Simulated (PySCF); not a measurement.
Gas-phase reaction: TeF4 + 3 H2 → H2Te + 4 HF

Energies from PySCF, thermal terms from the rigid-rotor harmonic-oscillator model, ideal gas at 1 bar. † marks an energy on the PBE0/def2-TZVP geometry and frequencies. MP2 and CCSD(T) freeze the core. All species are closed-shell singlets. Te: scalar-relativistic def2 core potential, no spin-orbit coupling. MP2 isn't extrapolated to the basis-set limit; its ΔH°(298 K) is -144.5 kJ in def2-SVP and -97.5 kJ in def2-TZVPP. CCSD(T) isn't extrapolated to the basis-set limit; its ΔH°(298 K) is -163.0 kJ in def2-SVP and -99.7 kJ in def2-TZVPP. The harmonic model lacks anharmonicity and excited electronic states, which grow with temperature; levels with a mode under 35 cm⁻¹ are left out.

ΔH° and ΔS° at 298 K: CCSD(T)/def2-SVP† -163 kJ, 203 J/K; CCSD(T)/def2-TZVPP† -100 kJ, 203 J/K; HF/def2-TZVP† -133 kJ, 203 J/K; M06-2X/def2-TZVP† -11 kJ, 203 J/K; MP2/def2-SVP† -145 kJ, 203 J/K; PBE0/def2-QZVP† -49 kJ, 203 J/K.

With the heat capacities included, give log10 K (1 bar) at 600, 1000, 1200, 1800, 2500 K from CCSD(T)/def2-SVP†, CCSD(T)/def2-TZVPP†, HF/def2-TZVP†, M06-2X/def2-TZVP†, MP2/def2-SVP†, PBE0/def2-QZVP†.


| T (K) | CCSD(T)/def2-SVP† | CCSD(T)/def2-TZVPP† | HF/def2-TZVP† | M06-2X/def2-TZVP† | MP2/def2-SVP† | PBE0/def2-QZVP† |
|---|---|---|---|---|---|---|
| 600 | 24.5 | 19.0 | 21.9 | 11.3 | 22.9 | 14.6 |
| 1000 | 18.4 | 15.1 | 16.8 | 10.5 | 17.4 | 12.4 |
| 1200 | 16.8 | 14.0 | 15.5 | 10.2 | 16.0 | 11.8 |
| 1800 | 14.0 | 12.2 | 13.1 | 9.6 | 13.5 | 10.7 |
| 2500 | 12.3 | 11.0 | 11.7 | 9.1 | 11.9 | 9.9 |
